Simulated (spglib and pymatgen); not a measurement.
```cif
data_Cu2F2Sr2Te2
_chemical_formula_sum 'Sr2 Cu2 Te2 F2'
_space_group_name_H-M_alt 'P4/nmm :1'
_space_group_IT_number 129
_space_group_name_Hall 'P 4ab 2ab -1ab'
_cell_length_a 4.27637
_cell_length_b 4.27637
_cell_length_c 9.22155
_cell_angle_alpha 90.000
_cell_angle_beta 90.000
_cell_angle_gamma 90.000
loop_
_space_group_symop_operation_xyz
  'x, y, z'
  '-y+1/2, x+1/2, z'
  '-x, -y, z'
  'y+1/2, -x+1/2, z'
  'x+1/2, -y+1/2, -z'
  '-y, -x, -z'
  '-x+1/2, y+1/2, -z'
  'y, x, -z'
  '-x+1/2, -y+1/2, -z'
  'y, -x, -z'
  'x+1/2, y+1/2, -z'
  '-y, x, -z'
  '-x, y, z'
  'y+1/2, x+1/2, z'
  'x, -y, z'
  '-y+1/2, -x+1/2, z'
loop_
_atom_site_label
_atom_site_type_symbol
_atom_site_symmetry_multiplicity
_atom_site_Wyckoff_symbol
_atom_site_fract_x
_atom_site_fract_y
_atom_site_fract_z
_atom_site_occupancy
Sr1 Sr 2 c 0.50000 0.00000 0.14747 1
Cu1 Cu 2 b 0.50000 0.50000 0.50000 1
Te1 Te 2 c 0.00000 0.50000 0.32626 1
F1 F 2 a 0.00000 0.00000 0.00000 1
```

Q: Do the factor-group analysis of the Γ-point phonons.

A: Point group 4/mmm, 8 atoms in the primitive cell, 24 modes. Γ = 2A1g + 2B1g + 4Eg + 4A2u + 4Eu. Acoustic: A2u + Eu. IR active: 3A2u + 3Eu. Raman active: 2A1g + 2B1g + 4Eg. Silent: none. (Labels as in phonopy's character tables, standard setting.)

Q: State what symmetry allows for the dielectric, piezoelectric and elastic tensors.

A: 
| Item | Value |
|---|---|
| Point group | 4/mmm |
| Centre of inversion | yes |
| Chiral (Sohncke) group | no |
| Spontaneous polarisation | forbidden |
| Dielectric tensor | 2 independent; non-zero ε11, ε22, ε33 |
| Piezoelectric tensor | all zero |
| Elastic tensor | 6 independent; non-zero C11, C12, C13, C22, C23, C33, C44, C55, C66 |

(Cartesian frame: a along x, b in the xy plane; Voigt indices.)

Coordinates from mp-1091416 of the Materials Project (computed, not measured). Worked out with spglib and pymatgen to 0.01 Å.
